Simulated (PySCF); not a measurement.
Gas-phase reaction: 5 C3H6 (cyclic) ⇌ 6 CH3 + 3 C3H4 (allene)

Method: PySCF energies plus ideal-gas RRHO corrections (1 bar). The comparison is the NASA 1993 polynomial table, which mixes measured and estimated data. † marks an energy on the PBE0/def2-TZVP geometry and frequencies; other levels use their own. CCSD(T) freezes the core. 6-31G* has spherical d functions here. Open shells (unrestricted): CH3 (multiplicity 2); the rest are closed-shell singlets. CCSD(T) isn't extrapolated to the basis-set limit; its ΔH°(298 K) is 1185.6 kJ in def2-SVP and 1152.2 kJ in def2-TZVPP. The harmonic model lacks anharmonicity and excited electronic states, which grow with temperature; levels with a mode under 35 cm⁻¹ are left out.

ΔH° and ΔS° at 298 K: table 1188 kJ, 708 J/K; CCSD(T)/def2-TZVPP† 1152 kJ, 711 J/K; HF/6-31G* 796 kJ, 730 J/K; PBE0/def2-SVP† 1298 kJ, 711 J/K; PBE0/def2-TZVP 1213 kJ, 711 J/K.

### Question
With the heat capacities included, give log10 K at 500, 600, 800, 1200, 1600 K for each.

### Answer
```
T (K)  table  CCSD(T)/def2-TZVPP†  HF/6-31G*  PBE0/def2-SVP†  PBE0/def2-TZVP
-----  -----  -------------------  ---------  --------------  --------------
500    -86.5                -82.6      -44.2           -97.8           -88.9
600    -65.5                -62.1      -29.9           -74.9           -67.4
800    -39.1                -36.5      -11.9           -46.1           -40.5
1200   -12.9                -11.0        6.2           -17.3           -13.6
1600     0.0                  1.6       15.0            -3.2            -0.4
```
Ten kJ in ΔG° is worth 1.04 decades in K at 500 K and 0.33 at 1600 K. Holding ΔH° and ΔS° at their 298 K values would give -1.8 (table), -0.5 (CCSD(T)/def2-TZVPP†), 12.2 (HF/6-31G*) at 1600 K.
